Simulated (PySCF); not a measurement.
Gas-phase reaction: 2 SiHCl + 3 F2 → 2 SiHF3 + 2 Cl

Computed with PySCF and rigid-rotor harmonic-oscillator thermochemistry at 1 bar. † marks an energy on the PBE0/def2-TZVP geometry and frequencies; other levels use their own. MP2 freezes the core. 6-31G* has spherical d functions here. Open shells (unrestricted): Cl (multiplicity 2); the rest are closed-shell singlets. Spin-orbit splitting is ignored; it lowers the true energy and changes the entropy of Cl. B3LYP is the form with VWN-RPA correlation. SiHCl: computed as isolated molecules; such fragments, hydroxides, amides, oligomers or adducts are transient or little studied in the gas. MP2 isn't extrapolated to the basis-set limit.

```tsv
level	ΔH°(298 K), kJ
B3LYP/6-31G*	-2130
BLYP/def2-TZVP†	-2087
HF/def2-TZVP†	(withheld)
M06-2X/def2-TZVP†	(withheld)
MP2/def2-SVP†	(withheld)
MP2/def2-TZVPP†	-2365
PBE0/def2-SVP†	-2098
PBE0/def2-TZVP	-2204
r2SCAN/def2-TZVP†	-2246
ωB97M-V/def2-TZVP†	(withheld)
```

Q: Fill in the missing entries.

A: 
- HF/def2-TZVP†, ΔH°(298 K), kJ: -2572
- M06-2X/def2-TZVP†, ΔH°(298 K), kJ: -2308
- MP2/def2-SVP†, ΔH°(298 K), kJ: -2267
- ωB97M-V/def2-TZVP†, ΔH°(298 K), kJ: -2216
